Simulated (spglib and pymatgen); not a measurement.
**LaTaTiO6: one structure**

Space group Pna2₁ (No. 33); a = 10.9791 Å, b = 5.4581 Å, c = 7.5595 Å, α = 90.00°, β = 90.00°, γ = 90.00°

```
atom  site  symmetry       x       y       z
----  ----  --------  ------  ------  ------
La      4a         1  0.0416  0.5425  0.2492
Ti      4a         1  0.1422  0.0369  0.9939
Ta      4a         1  0.1450  0.0391  0.5045
O       4a         1  0.1441  0.9590  0.2490
O       4a         1  0.2091  0.3667  0.0547
O       4a         1  0.2128  0.3705  0.4462
O       4a         1  0.1244  0.1495  0.7520
O       4a         1  0.4729  0.2704  0.0361
O       4a         1  0.4750  0.2742  0.4645
```

Task: Treat the ions as point charges La +3, Ta +5, Ti +4, O -2: what are the Madelung potentials and the lattice sum per formula unit?

Result: Ewald energy -410.70 eV per LaTaTiO6 (-39626 kJ/mol). Potentials: La (4a) -29.43 V, Ti (4a) -45.34 V, Ta (4a) -51.67 V, O (4a at 0.144, 0.959, 0.249) 24.16 V, O (4a at 0.209, 0.367, 0.055) 24.63 V, O (4a at 0.213, 0.371, 0.446) 24.62 V, O (4a at 0.124, 0.149, 0.752) 24.38 V, O (4a at 0.473, 0.270, 0.036) 24.46 V, O (4a at 0.475, 0.274, 0.464) 24.44 V (zero of potential: the cell average). This is the point-charge term alone, without repulsion, polarisation or covalency.

The structure is the DFT-relaxed one (GGA, GGA+U or r2SCAN) of Materials Project entry mp-1222878. Worked out with spglib and pymatgen to 0.01 Å.
